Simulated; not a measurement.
C₂H₂BFO₂, SMILES O=C1COB1F.

Coordinates come from a B3LYP-D3(BJ)/def2-SVP optimisation. This is a generated structure with no PubChem entry under its InChIKey; it may be hypothetical.

Two levels are set side by side: PBE/def2-TZVPD and PBE0/def2-TZVPD. Energy differences of separate SCF runs at the same geometry; the states with an electron removed or added have multiplicity 2 and 2. Differences are taken from unrounded values.

```tsv
quantity	PBE0	PBE	PBE minus PBE0
vertical ionisation energy (eV)	10.01	9.78	-0.22
vertical singlet–triplet gap (eV)	2.36	2.31	-0.05
```
